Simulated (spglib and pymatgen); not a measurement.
The cell below is in an arbitrary setting: basis, origin, orientation and order of atoms are not standard.

```cif
data_Eu2F14Sn2
_chemical_formula_sum 'Eu2 F14 Sn2'
_space_group_name_H-M_alt 'P 1'
_space_group_IT_number 1
_cell_length_a 11.27744
_cell_length_b 12.64611
_cell_length_c 8.36697
_cell_angle_alpha 81.542
_cell_angle_beta 59.206
_cell_angle_gamma 26.903
loop_
_space_group_symop_operation_xyz
  'x, y, z'
loop_
_atom_site_label
_atom_site_type_symbol
_atom_site_fract_x
_atom_site_fract_y
_atom_site_fract_z
_atom_site_occupancy
Eu1 Eu 0.54687 0.72235 0.91569 1
Eu2 Eu 0.97827 0.91275 0.60609 1
F1 F 0.24147 0.12745 0.04209 1
F2 F 0.30047 0.75015 0.92539 1
F3 F 0.28197 0.31655 0.00819 1
F4 F 0.73027 0.64605 0.06349 1
F5 F 0.24307 0.54085 0.45829 1
F6 F 0.72627 0.06505 0.47969 1
F7 F 0.77367 0.03655 0.98209 1
F8 F 0.25587 0.09415 0.53969 1
F9 F 0.27547 0.54595 0.96759 1
F10 F 0.18847 0.92115 0.59639 1
F11 F 0.23977 0.32195 0.51359 1
F12 F 0.70627 0.63255 0.55419 1
F13 F 0.72017 0.33185 0.34379 1
F14 F 0.44217 0.66605 0.17799 1
Sn1 Sn 0.76587 0.03985 0.22239 1
Sn2 Sn 0.73767 0.61685 0.29939 1
```

### Question
Find the space group, the conventional cell and the occupied Wyckoff positions.

### Answer
Monoclinic, point group 2, Pearson symbol mP18; the primitive cell holds 18 atoms. Sites, in one of the equivalent choices of origin:

Space group P2₁ (No. 4); a = 6.1043 Å, b = 5.7222 Å, c = 8.2359 Å, α = 90.00°, β = 102.69°, γ = 90.00°

| atom | site | symmetry | x | y | z |
|---|---|---|---|---|---|
| Eu | 2a | 1 | 0.1561 | 0.7520 | 0.1891 |
| Sn | 2a | 1 | 0.6871 | 0.2628 | 0.2744 |
| F | 2a | 1 | 0.4513 | 0.4998 | 0.2699 |
| F | 2a | 1 | 0.0548 | 0.4334 | 0.0281 |
| F | 2a | 1 | 0.4480 | 0.0237 | 0.2587 |
| F | 2a | 1 | 0.2657 | 0.7537 | 0.4816 |
| F | 2a | 1 | 0.9300 | 0.0307 | 0.2888 |
| F | 2a | 1 | 0.0988 | 0.0279 | 0.7038 |
| F | 2a | 1 | 0.6350 | 0.2701 | 0.0295 |

Coordinates from mp-22499 of the Materials Project (computed, not measured). (spglib and pymatgen; tolerance 0.01 Å.)
